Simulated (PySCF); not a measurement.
Precursor series Sc F-NH2. Isolated molecules, 0 K electronic values unless said otherwise. One relaxed conformer stands for each flexible species; it need not be the lowest.

These are B3LYP-D3(BJ)/def2-TZVP // BP86-D3(BJ)/def2-SVP run with PySCF values and carry that method's errors. All candidates: neutral, multiplicity 1. B3LYP has the VWN-RPA correlation part, as in Gaussian. 

```yaml
HOMO–LUMO gap: 5.01 eV
LUMO: -1.32 eV
HOMO: -6.33 eV
```

**Question.** Identify which member has these values.
(A) [Sc(F)2(NH2)]
(B) [Sc(F)(NH2)2]
(C) [Sc(F)3]
(D) [Sc(NH2)3]

**Answer.** D, [Sc(NH2)3]. The others give [Sc(F)(NH2)2]: 5.00 eV, -1.77 eV, -6.78 eV; [Sc(F)2(NH2)]: 4.99 eV, -2.33 eV, -7.32 eV; [Sc(F)3]: 7.89 eV, -3.04 eV, -10.92 eV
